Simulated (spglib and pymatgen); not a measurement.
**Yb(AlGe)₂: a form to analyse**

```yaml
crystal:
  lattice:
    - [4.18608, 0.00000, 0.00000]
    - [-2.09304, 3.62525, 0.00000]
    - [0.00000, 0.00000, 7.07103]
  atoms:
    - { symbol: Yb, position: [0.00000, 0.00000, 0.00000] }
    - { symbol: Al, position: [0.66667, 0.33333, 0.37033] }
    - { symbol: Al, position: [0.33333, 0.66667, 0.62967] }
    - { symbol: Ge, position: [0.66667, 0.33333, 0.74603] }
    - { symbol: Ge, position: [0.33333, 0.66667, 0.25397] }
```

Question: Give the reciprocal lattice vectors (with 2π) and the volume of the Brillouin zone.

Answer: rows in 1/Å:
```
1.5010  0.8666  0.0000
0.0000  1.7332  0.0000
0.0000  0.0000  0.8886
```

Zone volume 2.312 Å⁻³.

Question: Reduce the Γ-centred 12×12×6 Monkhorst–Pack mesh by symmetry and time reversal: how many points are left?

Answer: 100 of 864.

The structure is the DFT-relaxed one (GGA, GGA+U or r2SCAN) of Materials Project entry mp-4041. Analysis: spglib and pymatgen, 0.01 Å.
